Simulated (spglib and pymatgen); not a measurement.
Space group P2/m (No. 10); a = 5.8974 Å, b = 3.4196 Å, c = 6.0284 Å, α = γ = 90.00°, β = 90.26°

```
atom  site  symmetry       x       y       z
----  ----  --------  ------  ------  ------
Li      1d       2/m  0.5000  0.0000  0.0000
Cr      1f       2/m  0.0000  0.5000  0.5000
Cr      1g       2/m  0.5000  0.0000  0.5000
S       2m         m  0.1676  0.0000  0.7220
S       2n         m  0.3329  0.5000  0.2754
```

**Question.** Expand the sites to the full conventional cell.

**Answer.** 7 atoms, in fractional coordinates:

```json
[
 {"atom": "Li", "x": "0.5000", "y": "0.0000", "z": "0.0000"},
 {"atom": "Cr", "x": "0.0000", "y": "0.5000", "z": "0.5000"},
 {"atom": "Cr", "x": "0.5000", "y": "0.0000", "z": "0.5000"},
 {"atom": "S", "x": "0.1676", "y": "0.0000", "z": "0.7220"},
 {"atom": "S", "x": "0.8324", "y": "0.0000", "z": "0.2780"},
 {"atom": "S", "x": "0.3329", "y": "0.5000", "z": "0.2754"},
 {"atom": "S", "x": "0.6671", "y": "0.5000", "z": "0.7246"}
]
```

Coordinates from mp-1238817 of the Materials Project (computed, not measured). Worked out with spglib and pymatgen to 0.01 Å.
